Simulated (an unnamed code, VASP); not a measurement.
# SnTe2: VASP beside the unnamed code

Wanted: the spread between two codes on one cell, functional and k mesh. The cell is taken from a series of runs on this material, whose earlier steps may have relaxed, scaled, displaced or heated it; both programs get it as it stands.

Method: plane waves, with VASP 6.6.1 beside it; PBE, in the unnamed code.

## (1) Starting point

The cell holds 3 atoms: 1 Sn and 2 Te. Its edges and angles: a = 3.802 Å, b = 3.917 Å, c = 32.411 Å, α = 90.0°, β = 90.0°, γ = 119.0°. Vacuum lies along c.

As a file:

```cif
data_structure
_symmetry_space_group_name_H-M 'P 1'
_symmetry_Int_Tables_number 1
_cell_length_a 3.8022
_cell_length_b 3.9168
_cell_length_c 32.4110
_cell_angle_alpha 90.000
_cell_angle_beta 90.000
_cell_angle_gamma 119.037
_cell_volume 422.01
loop_
_atom_site_label
_atom_site_type_symbol
_atom_site_fract_x
_atom_site_fract_y
_atom_site_fract_z
_atom_site_occupancy
Sn1 Sn 0.33860 0.67721 0.30854 1
Te2 Te 0.66403 0.32806 0.37349 1
Te3 Te 0.66403 0.32806 0.24359 1
```

## (2) VASP: zone-centre phonons, PBE

Second derivatives magnify differences that forces hide, and they need a tight electronic threshold.

Lines of VASP's logs that name or quote its potential files are left out.

Input file INCAR:

```
SYSTEM = SnTe2
PREC = Accurate
ENCUT = 500
EDIFF = 1E-08
NELM = 120
ISMEAR = 1
SIGMA = 0.2
LREAL = .FALSE.
ALGO = Normal
GGA = PE
NBANDS = 19
LORBIT = 11
LWAVE = .FALSE.
LCHARG = .FALSE.
ISIF = 2
IBRION = 8
LASPH = .TRUE.
GGA_COMPAT = .FALSE.
NELMDL = -8
KPAR = 2
```

Input file POSCAR:

```
SnTe2
1.0
    3.8021824467      0.0000000000      0.0000000000
   -1.9010912234      3.4244980523      0.0000000000
    0.0000000000      0.0000000000     32.4109654800
Sn Te
1 2
Direct
    0.3386030128      0.6772060255      0.3085375537
    0.6640318270      0.3280636539      0.3734860082
    0.6640318270      0.3280636539      0.2435890992
```

Input file KPOINTS:

```
Automatic mesh
0
Gamma
12 12 1
0 0 0
```

The projector-augmented-wave data sets are Sn_d and Te (PBE family, release 64).

Launch:

```sh
$ mpirun -np 2 vasp_std
```

Numbers of over 12 decimals in the logs are rounded to 6 here.

The program printed:

```text
[banner, memory and clock lines left out]
running    2 mpi-ranks, on    1 nodes
 distrk:  each k-point on    1 cores,    2 groups
 distr:  one band on    1 cores,    1 groups

 POSCAR found type information on POSCAR SnTe
 POSCAR found :  2 types and       3 ions
 LDA part: xc-table for (Slater+PW92), standard interpolation
 POSCAR, INCAR and KPOINTS ok, starting setup
 FFT: planning ... GRIDC
 FFT: planning ... GRID_SOFT
 FFT: planning ... GRID
 WAVECAR not read
 entering main loop
       N       E                     dE             d eps       ncg     rms          rms(c)
DAV:   1     0.156434212356E+03    0.15643E+03   -0.98158E+03  1970   0.960E+02
DAV:   2     0.492333085856E+01   -0.15151E+03   -0.14824E+03  2203   0.205E+02
DAV:   3    -0.932127296272E+01   -0.14245E+02   -0.14136E+02  2045   0.747E+01
DAV:   4    -0.983436811241E+01   -0.51310E+00   -0.51139E+00  2433   0.161E+01
DAV:   5    -0.984360757093E+01   -0.92395E-02   -0.92390E-02  2408   0.214E+00
DAV:   6    -0.984387514441E+01   -0.26757E-03   -0.26757E-03  2483   0.259E-01
DAV:   7    -0.984388401963E+01   -0.88752E-05   -0.88753E-05  2435   0.455E-02
DAV:   8    -0.984388440937E+01   -0.38973E-06   -0.38966E-06  2475   0.738E-03    0.603E+00
DAV:   9    -0.980186930392E+01    0.42015E-01   -0.72297E-02  2070   0.260E+00    0.364E+00
DAV:  10    -0.979117264094E+01    0.10697E-01   -0.60349E-02  2009   0.179E+00    0.311E-01
DAV:  11    -0.979078607459E+01    0.38657E-03   -0.67090E-03  1811   0.700E-01    0.220E-01
DAV:  12    -0.979071578782E+01    0.70287E-04   -0.35762E-04  2312   0.142E-01    0.100E-01
DAV:  13    -0.979063559273E+01    0.80195E-04   -0.12738E-04  1918   0.909E-02    0.519E-02
DAV:  14    -0.979062635904E+01    0.92337E-05   -0.77632E-05  1993   0.465E-02    0.106E-02
[...]
DAV:  23    -0.979086931358E+01   -0.10280E-05   -0.14091E-08  1605   0.337E-04    0.399E-04
DAV:  24    -0.979086983970E+01   -0.52612E-06   -0.32053E-09  1619   0.232E-04    0.159E-04
DAV:  25    -0.979087026215E+01   -0.42246E-06   -0.27878E-09  1444   0.166E-04    0.223E-04
DAV:  26    -0.979087038552E+01   -0.12336E-06    0.11206E-09  1634   0.833E-05    0.606E-05
DAV:  27    -0.979087046917E+01   -0.83652E-07    0.11880E-09  1451   0.581E-05    0.376E-05
DAV:  28    -0.979087048434E+01   -0.15174E-07    0.14784E-09  1441   0.395E-05    0.717E-06
DAV:  29    -0.979087049674E+01   -0.12402E-07    0.14681E-09  1276   0.290E-05    0.482E-06
DAV:  30    -0.979087049837E+01   -0.16312E-08    0.15148E-09  1153   0.188E-05
   1 F= -.97908705E+01 E0= -.97916849E+01  d E =0.244333E-02
 Linear response reoptimize wavefunctions to high precision
DAV:   1    -0.979087049969E+01   -0.13197E-08    0.15152E-09  1179   0.112E-05
DAV:   2    -0.979087049968E+01    0.90949E-11    0.15145E-09  1065   0.619E-06
DAV:   3    -0.979087049969E+01   -0.18190E-11    0.15171E-09   961   0.383E-06
 Linear response DOF=           6
 Linear response progress:
  Degree of freedom:   1/  6
       N       E                     dE             d eps       ncg     rms          rms(c)
RMM:   1    -0.209489880001E+00   -0.20949E+00    0.50155E-01  3311   0.117E+01
RMM:   2    -0.214275441632E+00   -0.47856E-02   -0.13012E-02  4996   0.841E-01    0.536E-02
RMM:   3    -0.214257261769E+00    0.18180E-04   -0.11856E-03  5387   0.229E-01    0.253E-02
RMM:   4    -0.214106806171E+00    0.15046E-03   -0.96835E-05  5637   0.689E-02    0.141E-02
RMM:   5    -0.214008197970E+00    0.98608E-04   -0.13014E-05  5384   0.257E-02    0.310E-03
RMM:   6    -0.213996120536E+00    0.12077E-04   -0.15980E-06  5947   0.970E-03    0.148E-03
RMM:   7    -0.214001271725E+00   -0.51512E-05   -0.24714E-08  5926   0.379E-03    0.152E-04
RMM:   8    -0.214000392225E+00    0.87950E-06    0.15598E-08  6074   0.157E-03    0.628E-05
RMM:   9    -0.214000273978E+00    0.11825E-06    0.29542E-08  5943   0.703E-04    0.208E-05
RMM:  10    -0.214000249787E+00    0.24192E-07    0.24717E-08  6256   0.316E-04    0.142E-05
RMM:  11    -0.214000302460E+00   -0.52673E-07    0.30155E-08  6234   0.152E-04    0.115E-05
RMM:  12    -0.214000310639E+00   -0.81795E-08    0.19402E-08  6130   0.761E-05    0.433E-06
 first order change of Fermi-energy   0.63550E-04
 force on displaced ion       1 direction 1 :  -2.175  -0.014   0.000
 Linear response progress:
  Degree of freedom:   2/  6
       N       E                     dE             d eps       ncg     rms          rms(c)
RMM:   1    -0.210058863110E+00   -0.21006E+00    0.47911E-01  1925   0.115E+01
RMM:   2    -0.215072744393E+00   -0.50139E-02   -0.12963E-02  2883   0.836E-01    0.577E-02
RMM:   3    -0.215048403442E+00    0.24341E-04   -0.11719E-03  3132   0.228E-01    0.279E-02
RMM:   4    -0.214894123514E+00    0.15428E-03   -0.96846E-05  3263   0.677E-02    0.150E-02
RMM:   5    -0.214795077763E+00    0.99046E-04   -0.13027E-05  3219   0.262E-02    0.316E-03
RMM:   6    -0.214788065494E+00    0.70123E-05   -0.16135E-06  3585   0.952E-03    0.165E-03
RMM:   7    -0.214793099827E+00   -0.50343E-05   -0.25631E-07  3432   0.371E-03    0.232E-04
RMM:   8    -0.214792036464E+00    0.10634E-05   -0.97731E-08  3501   0.158E-03    0.867E-05
RMM:   9    -0.214791877517E+00    0.15895E-06   -0.34028E-08  3490   0.706E-04    0.289E-05
RMM:  10    -0.214791794609E+00    0.82908E-07   -0.30442E-09  3603   0.323E-04    0.159E-05
RMM:  11    -0.214791901676E+00   -0.10707E-06   -0.67398E-09  3554   0.162E-04    0.483E-06
RMM:  12    -0.214791871691E+00    0.29985E-07   -0.64211E-09  3613   0.859E-05    0.502E-06
RMM:  13    -0.214791874552E+00   -0.28608E-08   -0.69250E-09  3515   0.482E-05    0.168E-06
 first order change of Fermi-energy   0.76213E-01
 force on displaced ion       1 direction 2 :   0.000  -2.246   0.000
 Linear response progress:
  Degree of freedom:   3/  6
       N       E                     dE             d eps       ncg     rms          rms(c)
RMM:   1    -0.239175039021E+00   -0.23918E+00    0.33555E-01  1944   0.104E+01
RMM:   2    -0.243893988008E+00   -0.47189E-02   -0.14310E-02  2931   0.847E-01    0.121E-01
RMM:   3    -0.243812004770E+00    0.81983E-04   -0.12395E-03  3134   0.242E-01    0.636E-02
RMM:   4    -0.243695067996E+00    0.11694E-03   -0.15762E-04  3275   0.825E-02    0.437E-02
RMM:   5    -0.243552326378E+00    0.14274E-03   -0.59088E-05  3041   0.385E-02    0.127E-02
RMM:   6    -0.243535140065E+00    0.17186E-04   -0.49926E-06  3251   0.142E-02    0.555E-03
RMM:   7    -0.243557043582E+00   -0.21904E-04   -0.47761E-06  3174   0.658E-03    0.117E-03
RMM:   8    -0.243549908367E+00    0.71352E-05    0.26051E-06  3376   0.262E-03    0.722E-04
RMM:   9    -0.243549403102E+00    0.50526E-06   -0.37722E-07  3188   0.134E-03    0.214E-04
RMM:  10    -0.243549457570E+00   -0.54469E-07    0.11280E-06  3390   0.589E-04    0.211E-04
RMM:  11    -0.243550091086E+00   -0.63352E-06   -0.25667E-07  3053   0.551E-04    0.655E-05
RMM:  12    -0.243549595512E+00    0.49557E-06    0.68756E-09  3318   0.230E-04    0.513E-05
RMM:  13    -0.243549240074E+00    0.35544E-06    0.46929E-08  3258   0.202E-04    0.306E-05
RMM:  14    -0.243549354588E+00   -0.11451E-06    0.95256E-09  3286   0.120E-04    0.273E-05
RMM:  15    -0.243549337520E+00    0.17067E-07   -0.63470E-08  3335   0.128E-04    0.107E-05
RMM:  16    -0.243549370187E+00   -0.32667E-07   -0.16998E-08  3374   0.561E-05    0.769E-06
RMM:  17    -0.243549369517E+00    0.67017E-09   -0.24283E-08  3259   0.362E-05    0.358E-06
 first order change of Fermi-energy  -0.56404E-03
 force on displaced ion       1 direction 3 :  -0.000   0.006  -2.834
 Linear response progress:
  Degree of freedom:   4/  6
       N       E                     dE             d eps       ncg     rms          rms(c)
RMM:   1    -0.405838970718E-01   -0.40584E-01    0.36301E-02  6327   0.825E-01
RMM:   2    -0.403609582382E-01    0.22294E-03   -0.20349E-03  5020   0.230E-01    0.353E-02
RMM:   3    -0.403870662761E-01   -0.26108E-04   -0.14583E-04  5710   0.644E-02    0.238E-02
RMM:   4    -0.403893091853E-01   -0.22429E-05   -0.11231E-05  5567   0.187E-02    0.995E-03
RMM:   5    -0.403886466771E-01    0.66251E-06   -0.21057E-06  5632   0.929E-03    0.369E-03
RMM:   6    -0.403859789293E-01    0.26677E-05   -0.53225E-07  5699   0.316E-03    0.139E-03
RMM:   7    -0.403800965111E-01    0.58824E-05   -0.32269E-07  5561   0.154E-03    0.263E-04
RMM:   8    -0.403791702993E-01    0.92621E-06   -0.10017E-07  6127   0.429E-04    0.960E-05
RMM:   9    -0.403795222597E-01   -0.35196E-06   -0.44158E-08  5704   0.156E-04    0.231E-05
RMM:  10    -0.403795163358E-01    0.59239E-08    0.72447E-08  6332   0.540E-05    0.103E-05
 first order change of Fermi-energy  -0.11006E-03
 force on displaced ion       2 direction 1 :  -1.070  -0.011   0.011
 Linear response progress:
  Degree of freedom:   5/  6
       N       E                     dE             d eps       ncg     rms          rms(c)
RMM:   1    -0.418110011216E-01   -0.41811E-01    0.38492E-02  3662   0.850E-01
RMM:   2    -0.414894135863E-01    0.32159E-03   -0.21071E-03  2907   0.238E-01    0.392E-02
RMM:   3    -0.415258030429E-01   -0.36389E-04   -0.15866E-04  3335   0.673E-02    0.267E-02
RMM:   4    -0.415374875656E-01   -0.11685E-04   -0.13796E-05  3276   0.194E-02    0.118E-02
RMM:   5    -0.415476349869E-01   -0.10147E-04   -0.28526E-06  3256   0.975E-03    0.182E-03
RMM:   6    -0.415454224616E-01    0.22125E-05   -0.10017E-07  3451   0.254E-03    0.555E-04
RMM:   7    -0.415442877359E-01    0.11347E-05    0.25671E-08  3330   0.689E-04    0.993E-05
RMM:   8    -0.415443399075E-01   -0.52172E-07    0.31211E-10  3530   0.214E-04    0.841E-05
RMM:   9    -0.415444112527E-01   -0.71345E-07    0.14755E-08  3293   0.830E-05    0.307E-05
RMM:  10    -0.415444929296E-01   -0.81677E-07    0.48768E-08  3445   0.404E-05    0.762E-06
RMM:  11    -0.415444737954E-01    0.19134E-07    0.40729E-08  3383   0.169E-05    0.325E-06
RMM:  12    -0.415444787482E-01   -0.49528E-08   -0.50151E-09  3389   0.913E-06    0.179E-06
 first order change of Fermi-energy  -0.38020E-01
 force on displaced ion       2 direction 2 :   0.000  -1.199  -0.077
 Linear response progress:
  Degree of freedom:   6/  6
       N       E                     dE             d eps       ncg     rms          rms(c)
RMM:   1    -0.772605965840E-01   -0.77261E-01    0.61497E-02  3571   0.979E-01
RMM:   2    -0.769621765064E-01    0.29842E-03   -0.30403E-03  3119   0.253E-01    0.830E-02
RMM:   3    -0.769895289891E-01   -0.27352E-04   -0.19327E-04  3137   0.741E-02    0.470E-02
RMM:   4    -0.770217380160E-01   -0.32209E-04   -0.38968E-05  3019   0.332E-02    0.187E-02
RMM:   5    -0.770160835484E-01    0.56545E-05   -0.95390E-06  3288   0.136E-02    0.120E-02
RMM:   6    -0.770135972938E-01    0.24863E-05   -0.20229E-06  3090   0.684E-03    0.515E-03
RMM:   7    -0.770104437503E-01    0.31535E-05   -0.25122E-07  3165   0.275E-03    0.395E-04
RMM:   8    -0.770111145937E-01   -0.67084E-06   -0.21411E-08  3201   0.911E-04    0.320E-04
RMM:   9    -0.770116751328E-01   -0.56054E-06    0.14749E-08  3166   0.464E-04    0.171E-04
RMM:  10    -0.770119063625E-01   -0.23123E-06   -0.27440E-09  3366   0.203E-04    0.806E-05
RMM:  11    -0.770121375524E-01   -0.23119E-06   -0.15888E-08  2932   0.273E-04    0.686E-05
RMM:  12    -0.770122460078E-01   -0.10846E-06    0.92288E-09  3346   0.114E-04    0.338E-05
RMM:  13    -0.770124430947E-01   -0.19709E-06    0.94436E-08  3179   0.117E-04    0.155E-05
RMM:  14    -0.770124842087E-01   -0.41114E-07   -0.12794E-07  3318   0.659E-05    0.875E-06
RMM:  15    -0.770125120837E-01   -0.27875E-07    0.10585E-07  3443   0.464E-05    0.787E-06
RMM:  16    -0.770125189869E-01   -0.69032E-08   -0.53189E-08  3281   0.281E-05    0.337E-06
 first order change of Fermi-energy  -0.44546E-01
 force on displaced ion       2 direction 3 :   0.000  -0.087  -2.626
 Linear response finished
```

Hardware: 2 MPI ranks of Intel Xeon 6975P-C (Granite Rapids), shared host.

Parts of OUTCAR (step 2):

```text
ion  position               nearest neighbor table
   1  0.339  0.677  0.309-   2 3.07   3 3.07   2 3.08   3 3.08   2 3.08   3 3.08
   2  0.664  0.328  0.373-   1 3.07   1 3.08   1 3.08
   3  0.664  0.328  0.244-   1 3.07   1 3.08   1 3.08

  LATTYP: Found a base centered orthorhombic cell.
 ALAT       =     3.8021824467
 B/A-ratio  =     1.8013328399
 C/A-ratio  =     8.5243056940

 Subroutine GETGRP returns: Found  4 space group operations
 (whereof  2 operations were pure point group operations)

The static configuration has the point symmetry C_1h.
 The point group associated with its full space group is C_2v.

 Found     43 irreducible k-points:

   k-points           NKPTS =     43   k-points in BZ     NKDIM =     43   number of bands    NBANDS=     19

   dimension x,y,z NGX =    28 NGY =   30 NGZ =  240
   dimension x,y,z NGXF=    56 NGYF=   60 NGZF=  480

   ENCUT  =  500.0 eV  36.75 Ry    6.06 a.u.   6.93  7.14 59.09*2*pi/ulx,y,z

   NELECT =      26.0000    total number of electrons

 k-points in reciprocal lattice and weights: Automatic mesh
   0.00000000  0.00000000  0.00000000       0.007
   0.08333333 -0.00000000  0.00000000       0.028
   0.16666667 -0.00000000  0.00000000       0.028
   0.25000000 -0.00000000  0.00000000       0.028
   0.33333333 -0.00000000  0.00000000       0.028
   0.41666667 -0.00000000  0.00000000       0.028
   0.50000000 -0.00000000  0.00000000       0.014
   0.00000000  0.08333333  0.00000000       0.014
   0.08333333  0.08333333  0.00000000       0.028
[...]
0.16666667  0.41666667  0.00000000       0.014
   0.00000000  0.50000000  0.00000000       0.007

 average (electrostatic) potential at core
       1-109.5350       2 -96.8227       3 -96.8227

  Total       -0.6801629     -0.4251651      0.0040401      0.0000000      0.0000000      0.0000000
  in kB       -2.5822701     -1.6141593      0.0153383      0.0000000      0.0000000      0.0000000
  external PRESSURE =      -1.3936971 kB  Pullay stress =       0.0000000 kB

  energy-cutoff  :      500.00
  volume of cell :      422.01
      direct lattice vectors                 reciprocal lattice vectors
     3.802182447  0.000000000  0.000000000     0.263006843  0.146006799  0.000000000
    -1.901091223  3.424498052  0.000000000     0.000000000  0.292013599  0.000000000
     0.000000000  0.000000000 32.410965480     0.000000000  0.000000000  0.030853755

 POSITION                                       TOTAL-FORCE (eV/Angst)
 -----------------------------------------------------------------------------------
      0.00000      2.31909     10.00000         0.000000     -0.000709      0.000000
      1.90109      1.12345     12.10504        -0.000000      0.000355      0.003823
      1.90109      1.12345      7.89496        -0.000000      0.000355     -0.003823
 -----------------------------------------------------------------------------------
    total drift:                                0.000052      0.000014      0.000046

 Eigenvectors and eigenvalues of the dynamical matrix
 ----------------------------------------------------

   1 f  =    2.916726 THz    18.326330 2PiTHz   97.291508 cm-1    12.062604 meV
             X         Y         Z           dx          dy          dz
      0.000000  2.319091 10.000000    -0.000000    0.000000   -0.828180
      1.901091  1.123453 12.105042    -0.000000    0.010858    0.396158
      1.901091  1.123453  7.894958     0.000000   -0.010858    0.396158

   2 f  =    2.766074 THz    17.379759 2PiTHz   92.266313 cm-1    11.439560 meV
             X         Y         Z           dx          dy          dz
      0.000000  2.319091 10.000000     0.000000   -0.397389   -0.000000
      1.901091  1.123453 12.105042    -0.000000    0.191089    0.620102
      1.901091  1.123453  7.894958    -0.000000    0.191089   -0.620102

   3 f  =    2.555690 THz    16.057874 2PiTHz   85.248645 cm-1    10.569480 meV
             X         Y         Z           dx          dy          dz
      0.000000  2.319091 10.000000     0.828010   -0.000000   -0.000000
      1.901091  1.123453 12.105042    -0.396484    0.000000   -0.000000
      1.901091  1.123453  7.894958    -0.396484    0.000000    0.000000

   4 f  =    2.552769 THz    16.039519 2PiTHz   85.151199 cm-1    10.557398 meV
             X         Y         Z           dx          dy          dz
      0.000000  2.319091 10.000000    -0.000000   -0.724096    0.000000
      1.901091  1.123453 12.105042     0.000000    0.349812   -0.339814
      1.901091  1.123453  7.894958     0.000000    0.349812    0.339814

   5 f  =    1.561886 THz     9.813621 2PiTHz   52.098919 cm-1     6.459440 meV
             X         Y         Z           dx          dy          dz
      0.000000  2.319091 10.000000    -0.000000   -0.000000   -0.012484
      1.901091  1.123453 12.105042     0.000000   -0.707023    0.006330
      1.901091  1.123453  7.894958    -0.000000    0.707023    0.006330

   6 f  =    1.430132 THz     8.985787 2PiTHz   47.704084 cm-1     5.914550 meV
             X         Y         Z           dx          dy          dz
      0.000000  2.319091 10.000000    -0.000000    0.000000   -0.000000
      1.901091  1.123453 12.105042    -0.707107   -0.000000    0.000000
      1.901091  1.123453  7.894958     0.707107    0.000000    0.000000

   7 f/i=    0.002551 THz     0.016028 2PiTHz    0.085092 cm-1     0.010550 meV
             X         Y         Z           dx          dy          dz
      0.000000  2.319091 10.000000    -0.000000   -0.563708    0.000000
      1.901091  1.123453 12.105042    -0.000000   -0.584052   -0.000645
      1.901091  1.123453  7.894958    -0.000000   -0.584052    0.000645

   8 f/i=    0.008476 THz     0.053257 2PiTHz    0.282733 cm-1     0.035054 meV
             X         Y         Z           dx          dy          dz
      0.000000  2.319091 10.000000     0.560713   -0.000000    0.000000
      1.901091  1.123453 12.105042     0.585492   -0.000000    0.000000
      1.901091  1.123453  7.894958     0.585492   -0.000000    0.000000

   9 f/i=    0.011080 THz     0.069616 2PiTHz    0.369580 cm-1     0.045822 meV
             X         Y         Z           dx          dy          dz
      0.000000  2.319091 10.000000     0.000000   -0.000000   -0.560323
      1.901091  1.123453 12.105042     0.000000   -0.000297   -0.585678
      1.901091  1.123453  7.894958     0.000000    0.000297   -0.585678

 ELASTIC MODULI CONTR FROM IONIC RELAXATION (kBar)
 Direction    XX          YY          ZZ          XY          YZ          ZX
 --------------------------------------------------------------------------------
 XX         -71.8080    -28.0711    -78.4700      0.0000      0.0000     -0.0000
 YY         -28.0711    -42.6223    -67.7853      0.0000     -0.0000      0.0000
 ZZ         -78.4700    -67.7853   -129.2633      0.0000     -0.0000      0.0000
 XY           0.0000      0.0000      0.0000     -3.9613     -0.0000      0.0000
 YZ          -0.0000     -0.0000     -0.0000     -0.0000     -4.0712      0.0000
 ZX          -0.0000      0.0000      0.0000      0.0000      0.0000    -66.3122
 --------------------------------------------------------------------------------
```

[end of part 1 of 2]

[Lines on the potential files, build, host, timing and source positions are cut from VASP's logs without a mark.]

[Logs are printed without paths, hosts, clocks, repeated set-up lines and the standing remarks that a program may print on its own settings, such as how far it seeks lower states.]

[Hosts, paths, dates, database ids (printed as entryN), source tags and the programs' standing remarks are cut or masked in the printed files.]

[VASP runs that did not converge can be left out without a line of their own.]
